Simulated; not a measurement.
# Preparing K3PO3F2 (Fmm2) as a host crystal

Before any defect goes in: K3PO3F2 (Fmm2) at rest, and how it screens a charge.

Calculated with an electronic-structure code; plane-wave PAW DFT, PBEsol; relaxation of the host's cell and atoms; PAW set soft_1, in the first sound run; inputs show where later runs differ.

## Step 1: Starting point

The structure is orthorhombic, space group Fmm2 (No. 42). The conventional cell has a = 10.606 Å, b = 11.165 Å, c = 10.367 Å, α = 90.00°, β = 90.00°, γ = 90.00°. Nearest to K lie 6 O at 2.68 to 3.02 Å and 2 F at 2.78 Å. Nearest to K lie 4 F at 2.66 to 2.74 Å and 4 O at 3.02 Å. K has 4 F at 2.64 to 3.12 Å and 4 O at 2.70 to 3.04 Å nearest. Nearest to K lie 4 F at 2.79 to 3.11 Å and 6 O at 3.06 to 3.12 Å. Nearest to P lie 3 O at 1.52 Å and 1 F at 1.69 Å. O has 1 P at 1.52 Å and 5 K at 2.68 to 3.12 Å nearest. Farther neighbours and most contacts between anions are not listed.

## Step 2: Host cell relaxation

Lattice and positions are set free, within the symmetry that the program keeps.

cell/input.yaml reads:

```yaml
crystal:
  lattice:
    - [0.0, 5.582459, 5.183498]
    - [5.303224, 0.0, 5.183498]
    - [5.303224, 5.582459, 0.0]
  atoms:
    - { symbol: K, position: [0.806046, 0.806046, 0.193954] }
    - { symbol: K, position: [0.187276, 0.187276, 0.812724] }
    - { symbol: K, position: [0.30518, 0.703286, 0.69482] }
    - { symbol: K, position: [0.703286, 0.30518, 0.296714] }
    - { symbol: K, position: [0.247658, 0.247658, 0.252342] }
    - { symbol: K, position: [0.747658, 0.747658, 0.752342] }
    - { symbol: P, position: [0.253719, 0.768488, 0.231512] }
    - { symbol: P, position: [0.768488, 0.253719, 0.746281] }
    - { symbol: O, position: [0.782581, 0.453596, 0.546404] }
    - { symbol: O, position: [0.045608, 0.946733, 0.29369] }
    - { symbol: O, position: [0.286031, 0.70631, 0.053267] }
    - { symbol: O, position: [0.453596, 0.782581, 0.217419] }
    - { symbol: O, position: [0.946733, 0.045608, 0.713969] }
    - { symbol: O, position: [0.70631, 0.286031, 0.954392] }
    - { symbol: F, position: [0.008313, 0.494757, 0.991687] }
    - { symbol: F, position: [0.494757, 0.008313, 0.505243] }
    - { symbol: F, position: [0.547339, 0.209419, 0.790581] }
    - { symbol: F, position: [0.209419, 0.547339, 0.452661] }
basis:
  ecutwfc: 420
  xc_grid: 2
hamiltonian:
  xc: pbesol
  pseudopotentials: { kind: paw, paw: { folder: soft_1 }, xc_functional: pbe }
kpoints:
  mp_grid: { grid: [5, 5, 5] }
scf:
  occupations: { method: fixed }
  max_iter: 100
relax:
  f_tol: 0.005
  max_steps: 60
  cell: {}
output:
  forces: true
  stress: true
checkpoint:
  write: "../cell.run"
  compress: false
  write_wavefunctions: false
  write_every: 100000
```

Launch:

```sh
> dft run input.yaml --threads 4 --pin off --max-ram 7536MiB --backend cpu --events-out ev --progress --plain --runs-dir out
```

Numbers of over 12 decimals in the logs are rounded to 6 here.

Output:

```text
[... repeated set-up lines and file paths are left out, and long positions are rounded to six places ...]
Engine: dft, aarch64-unknown-linux-gnu
Pseudopotentials: kind: paw
Pseudopotential: K, paw, valence charge 9, recommended cutoff 420 eV (normal), soft_1/K.paw
Pseudopotential: P, paw, valence charge 5, recommended cutoff 420 eV (normal), soft_1/P.paw
Pseudopotential: O, paw, valence charge 6, recommended cutoff 420 eV (normal), soft_1/O.paw
Pseudopotential: F, paw, valence charge 7, recommended cutoff 420 eV (normal), soft_1/F.paw
Functional definition: PBEsol
  exchange = pbesol_x
  correlation = pbesol_c
Crystal: 18 atoms, lattice volume = 306.915 Å³
Basis set: ecut = 420 eV, 6023 PW (Γ), exchange–correlation on 108×100×108 points (8 copies of the dense FFT grid, shifted against one another)
Bands: 82, of which v1, the nominal top of the filled ones, is band 64 counted from 1 (63 counted from 0)
Symmetry: 4 space group operations
Space group: Fmm2 (ITA 42), of the structure as read, at distance tolerance 6.7e-5 Å
k-points: 27 of 125 (time reversal used)
Non-local potential: K, projectors of the file, l = 0: 3, l = 1: 2, l = 2: 2
Non-local potential: P, projectors of the file, l = 0: 2, l = 1: 2, l = 2: 1
Non-local potential: O, projectors of the file, l = 0: 2, l = 1: 2, l = 2: 1
Non-local potential: F, projectors of the file, l = 0: 2, l = 1: 2, l = 2: 1
PAW form: soft (Blöchl's): semilocal exchange-correlation on the pseudo side does not see the compensation charge
PAW frozen core: K, regenerated for the run's functional, and the local potential with it (the file was generated under x = pbe(κ = 0.804, μ = 0.219515), c = pbe(β = 0.066725))
PAW frozen core: P, regenerated for the run's functional, and the local potential with it (the file was generated under x = pbe(κ = 0.804, μ = 0.219515), c = pbe(β = 0.066725))
PAW frozen core: O, regenerated for the run's functional, and the local potential with it (the file was generated under x = pbe(κ = 0.804, μ = 0.219515), c = pbe(β = 0.066725))
PAW frozen core: F, regenerated for the run's functional, and the local potential with it (the file was generated under x = pbe(κ = 0.804, μ = 0.219515), c = pbe(β = 0.066725))
PAW one-centre angular grid: K, 110 points (default); XC on 64 Gauss nodes
PAW one-centre angular grid: P, 110 points (default); XC on 64 Gauss nodes
PAW one-centre angular grid: O, 110 points (default); XC on 64 Gauss nodes
PAW one-centre angular grid: F, 110 points (default); XC on 64 Gauss nodes
Initial density: superposition of atomic densities (chi_scale 0.1, normalization cell, long waves kept (reshape's long-wave potential 0.08 eV rms))
Initial wavefunctions: pseudopotential atomic-orbital guess
Functional: x = pbesol(κ = 0.804, μ = 0.123457), c = pbesol(β = 0.046)
SCF iter   1: F=—  HF=-17184.969840 eV  |F-HF|=—  |Δ(HF+E_count)|=         —  Δρ=1.64e-1  dr2=8.95e1  ethr=3.10e-3  ⟨swp⟩=7.6  Hψ=8749  notcnv=0  defer=402
preconditioner: auto → Resta (q_TF=auto, 2.358 Å⁻¹)  ε∞=3.2  [insulator: Δε(μ)=1.005 eV  Ē_g=15.253 eV  n_scr=60 (ndim 8)  ℏωp=22.8 eV  f_vac=0.000  ε∞_Penn≈3.2]
SCF iter   2: F=—  HF=-17165.969307 eV  |F-HF|=—  |Δ(HF+E_count)|=    1.90e1  Δρ=8.65e-2  dr2=1.42e1  ethr=3.10e-3  ⟨swp⟩=6.4  Hψ=7240  notcnv=0  defer=397
SCF iter   3: F=—  HF=-17162.424721 eV  |F-HF|=—  |Δ(HF+E_count)|=    3.54e0  Δρ=2.41e-2  dr2=2.57e0  ethr=3.10e-3  ⟨swp⟩=3.9  Hψ=4216  notcnv=0  defer=299
automatic band count: iteration 3 solves 78 bands in place of 82: the levels show a gap, and the empty bands left out lie too high to hold charge; the band table lists the bands solved (type scf.n_extra_bands for more)
SCF iter   4: F=—  HF=-17161.618078 eV  |F-HF|=—  |Δ(HF+E_count)|=   8.07e-1  Δρ=8.55e-3  dr2=3.29e-1  ethr=2.00e-3  ⟨swp⟩=5.1  Hψ=4327  notcnv=0  defer=316
SCF iter   5: F=—  HF=-17161.560919 eV  |F-HF|=—  |Δ(HF+E_count)|=   5.72e-2  Δρ=7.20e-3  dr2=9.46e-2  ethr=2.57e-4  ⟨swp⟩=5.3  Hψ=3754  notcnv=0  defer=324
SCF iter   6: F=—  HF=-17161.541271 eV  |F-HF|=—  |Δ(HF+E_count)|=   1.96e-2  Δρ=1.98e-3  dr2=8.60e-3  ethr=7.39e-5  ⟨swp⟩=2.9  Hψ=3914  notcnv=0  defer=324
SCF iter   7: F=—  HF=-17161.541045 eV  |F-HF|=—  |Δ(HF+E_count)|=   2.26e-4  Δρ=5.05e-4  dr2=7.42e-4  ethr=6.72e-6  ⟨swp⟩=3.1  Hψ=3763  notcnv=0  defer=324
SCF iter   8: F=—  HF=-17161.541358 eV  |F-HF|=—  |Δ(HF+E_count)|=   3.13e-4  Δρ=3.34e-4  dr2=2.88e-4  ethr=5.80e-7  ⟨swp⟩=2.9  Hψ=3680  notcnv=0  defer=324
SCF iter   9: F=—  HF=-17161.541349 eV  |F-HF|=—  |Δ(HF+E_count)|=   8.99e-6  Δρ=6.87e-5  dr2=1.18e-5  ethr=2.25e-7  ⟨swp⟩=2.0  Hψ=3352  notcnv=0  defer=324
SCF iter  10: F=—  HF=-17161.541160 eV  |F-HF|=—  |Δ(HF+E_count)|=   1.89e-4  Δρ=3.95e-5  dr2=3.57e-6  ethr=9.25e-9  ⟨swp⟩=2.7  Hψ=3674  notcnv=0  defer=324
SCF iter  11: F=—  HF=-17161.541160 eV  |F-HF|=—  |Δ(HF+E_count)|=   2.93e-7  Δρ=1.77e-5  dr2=7.14e-7  ethr=2.79e-9  ⟨swp⟩=2.3  Hψ=3400  notcnv=0  defer=324
SCF iter  12: F=-17161.541160 eV  HF=-17161.541160 eV  |F-HF|=4.69e-8  |Δ(HF+E_count)|=   1.05e-7  Δρ=3.86e-6  dr2=4.19e-8  ethr=7.81e-11  ⟨swp⟩=4.0  Hψ=9289  notcnv=0
SCF 1 converged in 12 iterations: F = -17161.541160 eV  dr2 = 4.19e-8
  greatest PAW one-centre occupation: 0.987 electrons in one spin orbital (limit 2), on the K atom at site 3 (counted from 0), in its partial waves of l = 0
relax step   1: F+E_penalty+E_count = -17161.54116017 eV  Δ(F+E_penalty+E_count) = +0.000e0 eV  max|allowed force component| = 2.438e-1 eV/Å  Δτ_max = 0.0000 Å  P = -1.897 GPa  Ω = 306.915 Å³  (12 SCF iters, dr2 threshold 1.00e-7 eV, accepted)
[... the SCF cycles and remarks between the steps are left out from here to the last step ...]
relax step   2: F+E_penalty+E_count = -17161.62124084 eV  Δ(F+E_penalty+E_count) = -8.008e-2 eV  max|allowed force component| = 4.626e-1 eV/Å  Δτ_max = 0.1943 Å  P = +0.510 GPa  Ω = 282.551 Å³  energy of the carried Pulay correction = +3.841e-2 eV  (9 SCF iters, dr2 threshold 1.80e-6 eV, accepted)
relax step   3: F+E_penalty+E_count = -17161.67103616 eV  Δ(F+E_penalty+E_count) = -4.980e-2 eV  max|allowed force component| = 2.124e-1 eV/Å  Δτ_max = 0.1085 Å  P = -0.313 GPa  Ω = 291.333 Å³  energy of the carried Pulay correction = +2.421e-2 eV  (8 SCF iters, dr2 threshold 1.80e-6 eV, accepted)
relax step   4: F+E_penalty+E_count = -17161.67564328 eV  Δ(F+E_penalty+E_count) = -4.607e-3 eV  max|allowed force component| = 1.703e-1 eV/Å  Δτ_max = 0.0133 Å  P = -0.159 GPa  Ω = 291.106 Å³  energy of the carried Pulay correction = +2.457e-2 eV  (5 SCF iters, dr2 threshold 1.80e-6 eV, accepted)
relax step   5: F+E_penalty+E_count = -17161.67846646 eV  Δ(F+E_penalty+E_count) = -2.823e-3 eV  max|allowed force component| = 1.734e-1 eV/Å  Δτ_max = 0.0358 Å  P = -0.014 GPa  Ω = 290.807 Å³  energy of the carried Pulay correction = +2.504e-2 eV  (7 SCF iters, dr2 threshold 1.80e-6 eV, accepted)
relax step   6: F+E_penalty+E_count = -17161.67982003 eV  Δ(F+E_penalty+E_count) = -1.354e-3 eV  max|allowed force component| = 1.799e-2 eV/Å  Δτ_max = 0.0211 Å  P = -0.012 GPa  Ω = 291.257 Å³  energy of the carried Pulay correction = +2.433e-2 eV  (6 SCF iters, dr2 threshold 1.80e-6 eV, accepted)
relax step   7: F+E_penalty+E_count = -17161.68000284 eV  Δ(F+E_penalty+E_count) = -1.828e-4 eV  max|allowed force component| = 5.308e-3 eV/Å  Δτ_max = 0.0151 Å  P = -0.015 GPa  Ω = 291.308 Å³  energy of the carried Pulay correction = +2.425e-2 eV  (8 SCF iters, dr2 threshold 2.02e-8 eV, accepted)
relax step   8: F+E_penalty+E_count = -17161.68013413 eV  Δ(F+E_penalty+E_count) = -1.313e-4 eV  max|allowed force component| = 1.283e-3 eV/Å  Δτ_max = 0.0063 Å  P = +0.002 GPa  Ω = 291.243 Å³  energy of the carried Pulay correction = +2.435e-2 eV  (8 SCF iters, dr2 threshold 1.76e-9 eV, accepted)
relax step   9: F+E_penalty+E_count = -17161.66327574 eV  Δ(F+E_penalty+E_count) = +1.686e-2 eV  max|allowed force component| = 1.936e-3 eV/Å  Δτ_max = 0.0000 Å  P = -0.128 GPa  Ω = 291.243 Å³  stress off target by 1.56e-1 GPa  SCF on the basis re-selected at this cell (its energy is not comparable with the rows above)  (6 SCF iters)
relax step  10: F+E_penalty+E_count = -17161.66655799 eV  Δ(F+E_penalty+E_count) = -3.282e-3 eV  max|allowed force component| = 1.490e-2 eV/Å  Δτ_max = 0.0077 Å  P = +0.074 GPa  Ω = 289.226 Å³  energy of the carried Pulay correction = +3.147e-3 eV  (7 SCF iters, dr2 threshold 6.05e-8 eV, accepted)
relax step  11: F+E_penalty+E_count = -17161.66565927 eV  Δ(F+E_penalty+E_count) = +8.987e-4 eV  max|allowed force component| = 2.115e-3 eV/Å  Δτ_max = 0.0047 Å  P = +0.004 GPa  Ω = 290.045 Å³  energy of the carried Pulay correction = +1.880e-3 eV  (7 SCF iters, dr2 threshold 2.10e-8 eV, accepted)
Basis set: ecut = 420 eV, 5663 PW (Γ), exchange–correlation on 100×100×108 points (8 copies of the dense FFT grid, shifted against one another)
iter 1 solved again at ethr=1.19e-7 eV; its pass at ethr=3.10e-3 eV (dr2=1.52e-4 eV) is discarded
SCF iter   1: F=—  HF=-17161.663993 eV  |F-HF|=—  |Δ(HF+E_count)|=         —  Δρ=2.61e-5  dr2=2.78e-7  ethr=1.19e-7  ⟨swp⟩=4.9  Hψ=14930  notcnv=0  defer=432
SCF iter   2: F=—  HF=-17161.663803 eV  |F-HF|=—  |Δ(HF+E_count)|=   1.89e-4  Δρ=1.22e-5  dr2=7.36e-8  ethr=2.17e-10  ⟨swp⟩=3.3  Hψ=4079  notcnv=0  defer=432
SCF iter   3: F=—  HF=-17161.663803 eV  |F-HF|=—  |Δ(HF+E_count)|=   1.09e-7  Δρ=4.43e-6  dr2=1.16e-8  ethr=5.75e-11  ⟨swp⟩=2.0  Hψ=3367  notcnv=0  defer=432
SCF iter   4: F=—  HF=-17161.663803 eV  |F-HF|=—  |Δ(HF+E_count)|=   1.04e-8  Δρ=5.80e-7  dr2=5.92e-10  ethr=9.07e-12  ⟨swp⟩=2.0  Hψ=3386  notcnv=0  defer=432
SCF iter   5: F=-17161.663803 eV  HF=-17161.663803 eV  |F-HF|=6.55e-11  |Δ(HF+E_count)|=  9.09e-11  Δρ=1.52e-7  dr2=9.11e-11  ethr=1.00e-12  ⟨swp⟩=5.3  Hψ=6956  notcnv=0
SCF 12 converged in 5 iterations: F = -17161.663803 eV  dr2 = 9.11e-11
relax step  12: F+E_penalty+E_count = -17161.66380345 eV  Δ(F+E_penalty+E_count) = +1.856e-3 eV  max|allowed force component| = 2.071e-3 eV/Å  Δτ_max = 0.0000 Å  P = -0.004 GPa  Ω = 290.045 Å³  stress off target by 6.80e-3 GPa  SCF on the basis re-selected at this cell (its energy is not comparable with the rows above)  (5 SCF iters)
basis re-selected at this cell: Δ(F+E_penalty+E_count) = +1.856e-3 eV, ΔP = -0.008 GPa vs the last step (what re-selecting the basis moved, of the pressure what is left beyond the Pulay correction that the steps carried, after the strain that the cell walked [...]
SCF converged after 5 iterations
Free energy (F): -17161.663803 eV
Harris-Foulkes:  -17161.663803 eV  (|F-HF|=6.55e-11)
Internal energy: -17161.663803 eV  (E = F + TS)
E sigma→0 (E₀):  -17161.663803 eV
Fermi energy:    3.478808 eV
--- Per-component energies (eV) ---
  E_band       = -838.899926
  E_kinetic    = 3497.198767
  E_local      = -8077.181767  (includes V_loc(G=0)·N_el)
  E_nonlocal   = 805.727308
  E_hartree    = 2868.743783
  E_xc         = -1685.792708
  E_vxc        = -2057.606136  (∫ρ·V_xc dr)
  E_paw        = -7392.245526  (= ΣΔE_a)
  E_vpaw       = -744.533034  (= ΣTr[D̂ρ^β])
  E_aug_tail   = 0.007399  (compensation charges beyond the density's cutoff)
  E_ewald      = -7179.242062
  E_core_change = 1.121002  (= ΣΔE_core)
  E_smearing   = -0.000000  (= −TS)
  E_closure    = 0.000000  (closes the sum)
  Σ components = -17161.663803   (vs F -17161.663803, Δ=0.00e0)
--- Forces (eV/Å), atoms counted from 1 ---
  atom   1  K      0.00000000    -0.00000000    -0.00065740
  atom   2  K     -0.00000000     0.00000000     0.00057161
  atom   3  K     -0.00093060    -0.00000000     0.00025010
  atom   4  K      0.00093060     0.00000000     0.00025010
  atom   5  K      0.00000000    -0.00000000     0.00036051
  atom   6  K     -0.00000000     0.00000000     0.00036051
  atom   7  P      0.00000000    -0.00207129    -0.00062461
  atom   8  P     -0.00000000     0.00207129    -0.00062461
  atom   9  O     -0.00000000    -0.00151885     0.00153115
  atom  10  O      0.00022565    -0.00138090    -0.00012882
  atom  11  O     -0.00022565    -0.00138090    -0.00012882
  atom  12  O     -0.00000000     0.00151885     0.00153115
  atom  13  O     -0.00022565     0.00138090    -0.00012882
  atom  14  O      0.00022565     0.00138090    -0.00012882
  atom  15  F     -0.00035516     0.00000000     0.00018275
  atom  16  F      0.00035516    -0.00000000     0.00018275
  atom  17  F      0.00000000    -0.00029488    -0.00139558
  atom  18  F     -0.00000000     0.00029488    -0.00139558
  max |Σ_I F_I| component: 7.62e-6 eV/Å
--- Stress (GPa, compression-positive) ---
       -0.003687       0.000000       0.000000
        0.000000      -0.006801      -0.000000
        0.000000      -0.000000      -0.001327
  P = ⅓ Tr σ = -0.0039 GPa (-0.039 kbar)
--- Relaxed structure (10 steps of the walk, 10 accepted, 2 SCFs on fresh bases) ---
  F+E_penalty+E_count = -17161.66380345 eV   max|allowed force component| = 2.071e-3 eV/Å   (the final SCF, on the basis selected at the relaxed cell)
  cell:  # Å, volume = 290.0452 Å³
    - [0.0, 5.542858, 5.018519]
    - [5.213464, 0.0, 5.018519]
    - [5.213464, 5.542858, 0.0]
  atoms:
    - { symbol: K, position: [0.813078, 0.813078, 0.186922] }
    - { symbol: K, position: [0.179084, 0.179084, 0.820916] }
    - { symbol: K, position: [0.314065, 0.705371, 0.685935] }
    - { symbol: K, position: [0.705371, 0.314065, 0.294629] }
    - { symbol: K, position: [0.247038, 0.247038, 0.252962] }
    - { symbol: K, position: [0.747038, 0.747038, 0.752962] }
    - { symbol: P, position: [0.253966, 0.764380, 0.235620] }
    - { symbol: P, position: [0.764380, 0.253966, 0.746034] }
    - { symbol: O, position: [0.771135, 0.457292, 0.542708] }
    - { symbol: O, position: [0.047749, 0.950119, 0.293326] }
    - { symbol: O, position: [0.291195, 0.706674, 0.049881] }
    - { symbol: O, position: [0.457292, 0.771135, 0.228865] }
    - { symbol: O, position: [0.950119, 0.047749, 0.708805] }
    - { symbol: O, position: [0.706674, 0.291195, 0.952251] }
    - { symbol: F, position: [0.019534, 0.494418, 0.980466] }
    - { symbol: F, position: [0.494418, 0.019534, 0.505582] }
    - { symbol: F, position: [0.543794, 0.194068, 0.805932] }
    - { symbol: F, position: [0.194068, 0.543794, 0.456206] }
```

It took 3.6 min on 4 threads of Arm Neoverse V1, shared host; peak memory 1 GiB; 14 min of CPU time.

Relaxation path:

| step | energy less that of the first step (eV) | largest force component (eV/Å) | pressure (GPa) | volume (Å³) |
| --- | --- | --- | --- | --- |
| 1 | 0.0000 | 0.2438 | -1.90 | 306.92 |
| 2 | -0.0801 | 0.4626 | 0.51 | 282.55 |
| 3 | -0.1299 | 0.2124 | -0.31 | 291.33 |
| 4 | -0.1345 | 0.1703 | -0.16 | 291.11 |
| 5 | -0.1373 | 0.1734 | -0.01 | 290.81 |
| 6 | -0.1387 | 0.0180 | -0.01 | 291.26 |
| 7 | -0.1388 | 0.0053 | -0.01 | 291.31 |
| 8 | -0.1390 | 0.0013 | 0.00 | 291.24 |
| 9 | -0.1221 | 0.0019 | -0.13 | 291.24 |
| 10 | -0.1254 | 0.0149 | 0.07 | 289.23 |
| 11 | -0.1245 | 0.0021 | 0.00 | 290.05 |
| 12* | -0.1226 | 0.0021 | 0.00 | 290.05 |

Relaxation steps marked * repeat the geometry before them on a plane-wave basis chosen anew for their cell, so energy and pressure can jump there. The log counts 2 steps on a newly chosen plane-wave basis, not all of them marked here; energy and pressure can jump at such steps.

Forces are held to the 4 operations that the run works with; a distortion that breaks them can't arise in this run.

| conventional cell, symmetrised | before | after | change |
| --- | --- | --- | --- |
| a (Å) | 10.606 | 10.427 | -1.7 % |
| b (Å) | 11.165 | 11.086 | -0.7 % |
| c (Å) | 10.367 | 10.037 | -3.2 % |
| volume (Å³/atom) | 17.05 | 16.11 | -5.5 % |

The atoms that moved most (Å, as changes of fractional coordinates times the final cell):

| atom | dx | dy | dz | length |
| --- | --- | --- | --- | --- |
| F17 | 0.000 | 0.065 | -0.095 | 0.115 |
| F18 | 0.000 | -0.065 | -0.095 | 0.115 |
| O9 | 0.000 | -0.084 | -0.039 | 0.093 |
| O12 | 0.000 | 0.084 | -0.039 | 0.093 |
| K2 | 0.000 | 0.000 | -0.082 | 0.082 |
| F15 | -0.060 | 0.000 | 0.055 | 0.081 |
| F16 | 0.060 | 0.000 | 0.055 | 0.081 |
| K1 | 0.000 | 0.000 | 0.071 | 0.071 |

Numbers from this step:

| Property | Result |
| --- | --- |
| pressure | -0.003938 GPa |

The relaxation ends with a largest force component of 0.0021 eV/Å and a pressure of 0.00 GPa.

(Part 1 of 4 ends here.)

[Logs are printed without paths, hosts, clocks, repeated set-up lines and the standing remarks that a program may print on its own settings, such as how far it seeks lower states.]

[Hosts, paths, dates, database ids (printed as entryN), source tags and the programs' standing remarks are cut or masked in the printed files.]

[Runs of the host that timed out are not shown.]

[For some hosts the program warned that the k-mesh of the response run may be too coarse for force constants and the static dielectric constant; such warnings are not always shown.]
